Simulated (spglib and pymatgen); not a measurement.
**NaZrCuS3: one structure**

An unreduced description of a crystal follows.

```xyz
12
Lattice="-0.6309 -1.5581 -3.3092 6.1053 -0.6069 -2.9597 -5.6866 -9.8493 3.6401" Properties=species:S:1:pos:R:3 pbc="T T T"
Cu    -0.8598    -3.0224    -0.7151
Cu    -1.7277    -9.0500    -1.8747
Na    -4.2309    -8.3465     0.3528
Na     1.6434    -3.7258    -2.9427
S      0.2369    -1.2978    -1.7363
S     -0.0294    -8.2338    -0.5012
S     -2.8244   -10.7745    -0.8536
S     -2.5922    -5.8367     0.9403
S      0.6356    -4.6774    -0.2209
S      3.5471    -4.4454    -5.0483
Zr    -1.2938    -6.0362    -1.2949
Zr    -0.7690   -10.4852     0.6999
```

Task: Reduce this cell to its standard setting and name the space group.

Result: Orthorhombic, point group mmm, Pearson symbol oS24; the primitive cell holds 12 atoms. Sites, in one of the equivalent choices of origin:

Space group Cmcm (No. 63); a = 3.712 Å, b = 13.109 Å, c = 9.808 Å, α = β = γ = 90.00°

```json
[
 {"atom": "Na", "site": "4c", "symmetry": "m2m", "x": "0.0000", "y": "0.2492", "z": "0.7500"},
 {"atom": "Zr", "site": "4a", "symmetry": "2/m..", "x": "0.0000", "y": "0.0000", "z": "0.0000"},
 {"atom": "Cu", "site": "4c", "symmetry": "m2m", "x": "0.0000", "y": "0.4703", "z": "0.2500"},
 {"atom": "S", "site": "4c", "symmetry": "m2m", "x": "0.0000", "y": "0.0780", "z": "0.2500"},
 {"atom": "S", "site": "8f", "symmetry": "m..", "x": "0.0000", "y": "0.3694", "z": "0.0601"}
]
```

Structure: Materials Project mp-9107, relaxed with DFT. (spglib and pymatgen; tolerance 0.01 Å.)
